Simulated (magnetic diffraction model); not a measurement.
# Which magnetic order? RbPr

Space group P4/mmm (no. 123), a = 4.9280 Å, c = 5.0660 Å.

```csv
site,atom,x,y,z
1d,Pr,1/2,1/2,1/2
1a,Rb,0,0,0
```

This is a made-up structure (elements placed in a structure type, unrelaxed), so the numbers test the method and describe no known phase.

Only Pr is taken to order (form factors of Pr3+); orders and moment sizes are assumed, and not adapted to the symmetry. Radiation: neutrons of λ = 1.909 Å, 3° to 75°; isotropic B of 0.43 Å² (Pr) and 0.55 Å² (Rb). Simulated constant-wavelength pattern: nuclear and magnetic terms add, the magnetic one as |2.695 fm × Σ f S⊥ exp(2πi Q·r) exp(−B s²)|², summed over all Q at one angle with the factor 1/(sin²θ cos θ). For a modulated order the moment at position r is S exp(−2πi k·r) + c.c., with S = m/2 for a sine wave of amplitude m and S = m(u + iv)/2 for moments turning in a plane, u and v being orthogonal unit vectors in it; the phase factor of the sum at Q = H + k is then exp(2πi H·r). Free-ion form factors, Sears's scattering lengths of 1992, no absorption; a label names one of the reflections at its angle. The strongest nuclear line in the range is 100, and lines under 0.2 are left out.

Above the ordering temperature:

| 2θ (°) | index | I |
| --- | --- | --- |
| 21.72 | (0 0 1) | 2.3 |
| 22.34 | (1 0 0) | 4.4 |
| 31.35 | (1 0 1) | 100.0 |
| 31.80 | (1 1 0) | 48.7 |
| 38.84 | (1 1 1) | 3.0 |
| 44.27 | (0 0 2) | 13.1 |
| 45.58 | (2 0 0) | 24.9 |
| 50.14 | (1 0 2) | 1.9 |
| 51.03 | (2 0 1) | 1.8 |
| 51.33 | (2 1 0) | 1.8 |
| 55.53 | (1 1 2) | 35.2 |
| 56.37 | (2 1 1) | 68.6 |
| 65.42 | (2 0 2) | 26.9 |
| 66.44 | (2 2 0) | 13.2 |
| 68.84 | (0 0 3) | 0.3 |
| 70.07 | (2 1 2) | 2.1 |
| 70.81 | (2 2 1) | 1.1 |
| 71.05 | (3 0 0) | 0.5 |
| 73.38 | (1 0 3) | 22.7 |

Below it (cell unchanged):

```tsv
2θ (°)	I
7.40	36.9
14.84	9.1
21.72	2.3
22.34	4.4
22.98	4.1
23.56	3.8
26.41	3.6
26.92	3.5
29.93	2.1
31.35	100.0
31.80	48.7
32.26	3.8
34.85	3.6
37.29	2.2
37.67	3.4
38.84	3.0
43.90	4.3
44.23	1.6
44.27	13.1
44.95	0.9
45.58	24.9
46.25	0.8
46.95	0.9
48.20	0.8
49.79	2.2
50.14	1.9
50.76	1.3
51.03	1.8
51.33	1.8
51.64	1.3
52.58	1.3
53.45	1.3
53.74	0.6
54.37	0.7
55.49	0.7
55.53	35.2
```
(The table stops after 36 lines; 29 more lie at higher angle.)

**Question.** Check that the new lines index with k = (0 1/3 0), then choose among these models:
A. moments turning in the plane of [100] and [001], 1.8 μB on Pr
B. a sine wave with moments along [100] (amplitudes given), 1.8 μB on Pr
C. a sine wave with moments along [001] (amplitudes given), 1.8 μB on Pr
D. a sine wave with moments along [010] (amplitudes given), 1.8 μB on Pr

The new lines index as (0 1/3 0) at 7.40°, (0 2/3 0) at 14.84°, (0 1/3 1) at 22.98° and (1 1/3 0) at 23.56°, that is as H ± k with k = (0 1/3 0), one of 2 inequivalent arms of its star (k and −k counted as one), which a powder can't tell apart. Satellites come in pairs about each point of the reciprocal lattice.

Magnetic intensity, observed (below minus above) and for each model:

| 2θ (°) | index | observed | A | B | C | D |
| --- | --- | --- | --- | --- | --- | --- |
| 7.40 | (0 1/3 0) | 36.9 | 36.9 | 18.4 | 18.4 | <0.2 |
| 14.84 | (0 2/3 0) | 9.1 | 9.1 | 4.5 | 4.5 | <0.2 |
| 22.98 | (0 1/3 1) | 4.1 | 4.1 | 3.7 | 0.4 | 3.3 |
| 23.56 | (1 1/3 0) | 3.8 | 3.8 | 0.3 | 3.5 | 3.1 |
| 26.41 | (0 2/3 1) | 3.6 | 3.6 | 2.8 | 0.9 | 1.9 |
| 26.92 | (1 2/3 0) | 3.5 | 3.5 | 0.8 | 2.6 | 1.8 |
| 37.67 | (1 4/3 0) | 3.4 | 3.4 | 1.5 | 1.9 | 0.5 |
| 43.90 | (1 4/3 1) | 4.3 | 4.3 | 2.2 | 2.0 | 1.2 |

Model A matches.

The structure used: k = (0 1/3 0), moments turning in the plane of [100] and [001], 1.8 μB on Pr.

[Logs are printed without paths, hosts, clocks, repeated set-up lines and the standing remarks that a program may print on its own settings, such as how far it seeks lower states.]
